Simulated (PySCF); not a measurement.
Gas-phase reaction: 2 WO₃ + 2 F₂ = 2 WO₂F₂ + O₂

Computed with PySCF and rigid-rotor harmonic-oscillator thermochemistry at 1 bar. † marks an energy on the PBE0/def2-TZVP geometry and frequencies; other levels use their own. MP2 freezes the core. Open shells (unrestricted): O₂ (multiplicity 3); the rest are closed-shell singlets. W: scalar-relativistic def2 core potential, no spin-orbit coupling. WO₂F₂: computed as isolated molecules; such fragments, hydroxides, amides, oligomers or adducts are transient or little studied in the gas. MP2 isn't extrapolated to the basis-set limit.

MP2/def2-TZVPP† gives ΔH°(298 K) = -1339 kJ.

What do PBE/def2-SVP, ωB97X-V/def2-TZVP†, r2SCAN/def2-TZVP† give?

PBE/def2-SVP: -1332 kJ; ωB97X-V/def2-TZVP†: -1426 kJ; r2SCAN/def2-TZVP†: -1400 kJ. For scale, ΔH°(298 K) is -1339 kJ at this level, -1406 kJ at ωB97M-V/def2-TZVP†, and runs from -1622 to -1179 kJ over the 18 levels computed.
